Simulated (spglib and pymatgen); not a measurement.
# SnH4(NF)2: one structure

An unreduced description of a crystal follows.

```
SnH4(NF)2
1.0
   -8.79356     8.58191     4.80885
   -4.92549     6.93335     1.00099
   -9.16528     3.49774     4.64435
F H N Sn
2 4 2 1
Direct
  0.00477   0.79705   0.98197
  0.50989   0.79705   0.23625
  0.97996   0.79705   0.18445
  0.32384   0.79705   0.15176
  0.53470   0.79705   0.03377
  0.19082   0.79705   0.06646
  0.52523   0.79705   0.94943
  0.98943   0.79705   0.26879
  0.75733   0.79705   0.10911
```

Problem. What is the symmetry of this crystal? Give space group, standard cell and sites.

Solution. Monoclinic, point group 2/m, Pearson symbol mS18; the primitive cell holds 9 atoms. Sites, in one of the equivalent choices of origin:

Space group C2/m (No. 12); a = 10.8539 Å, b = 3.3033 Å, c = 5.1004 Å, α = 90.00°, β = 105.87°, γ = 90.00°

```csv
atom,site,symmetry,x,y,z
Sn,2a,2/m,0.0000,0.0000,0.0000
H,4i,m,0.3908,0.0000,0.5665
H,4i,m,0.2020,0.5000,0.2226
N,4i,m,0.1082,0.5000,0.2321
F,4i,m,0.1203,0.0000,0.7526
```

Structure: Materials Project mp-643902, relaxed with DFT. Worked out with spglib and pymatgen to 0.01 Å.
